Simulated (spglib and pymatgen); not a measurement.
Film: CeIn2Ir, Cmcm (No. 63), a = 4.3869 Å, b = 10.1013 Å, c = 8.2243 Å, α = β = γ = 90.00°.

Substrate: CaF2, Fm-3m (No. 225), a = b = c = 5.5160 Å, α = β = γ = 90.00°; face (110).

Find a small coincidence cell for low-index faces of CeIn2Ir on CaF2 (110), and its misfit.

Several could match; the one computed here: lattice matching after Zur and McGill, cells up to 250 Å², about 3 % in length and 1 % in angle, strain as put on the film; geometry alone, chemistry at the interface ignored.

```
film face  film meshes  substrate meshes  area (Å²)  side 1 (Å)  side 2 (Å)  angle (°)  strain 1 (%)  strain 2 (%)
---------  -----------  ----------------  ---------  ----------  ----------  ---------  ------------  ------------
(100)             none                 –          –           –           –          –             –             –
(010)                3                 5      107.6        9.55       11.70       74.2          +2.5          -2.7
(001)             none                 –          –           –           –          –             –             –
(110)             none                 –          –           –           –          –             –             –
```

CaF2: Structure: Materials Project mp-2741, relaxed with DFT.

The structure is the DFT-relaxed one (GGA, GGA+U or r2SCAN) of Materials Project entry mp-21278. Analysis: spglib and pymatgen, 0.01 Å.
